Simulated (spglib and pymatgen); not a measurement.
**KAg₂ in P6₃/mmc**

```cif
data_Ag8K4
_chemical_formula_sum 'K4 Ag8'
_space_group_name_H-M_alt 'P63/mmc'
_space_group_IT_number 194
_space_group_name_Hall '-P 6c 2c'
_cell_length_a 5.83730
_cell_length_b 5.83730
_cell_length_c 9.79218
_cell_angle_alpha 90.000
_cell_angle_beta 90.000
_cell_angle_gamma 120.000
loop_
_atom_site_label
_atom_site_type_symbol
_atom_site_symmetry_multiplicity
_atom_site_Wyckoff_symbol
_atom_site_fract_x
_atom_site_fract_y
_atom_site_fract_z
_atom_site_occupancy
K1 K 4 f 0.33333 0.66667 0.06177 1
Ag1 Ag 2 a 0.00000 0.00000 0.00000 1
Ag2 Ag 6 h 0.33138 0.16569 0.25000 1
```

Task: How many optical modes are there at Γ, of which symmetry, and which show in IR and Raman spectra?

Result: Point group 6/mmm, 12 atoms in the primitive cell, 36 modes. Γ = 2A1g + A2g + 2B1g + 2E1g + 3E2g + 3A2u + B1u + 3B2u + 4E1u + 3E2u. Acoustic: A2u + E1u. IR active: 2A2u + 3E1u. Raman active: 2A1g + 2E1g + 3E2g. Silent: A2g + 2B1g + B1u + 3B2u + 3E2u. (Labels as in phonopy's character tables, standard setting.)

Coordinates from mp-12735 of the Materials Project (computed, not measured). By spglib and pymatgen, symprec 0.01 Å.
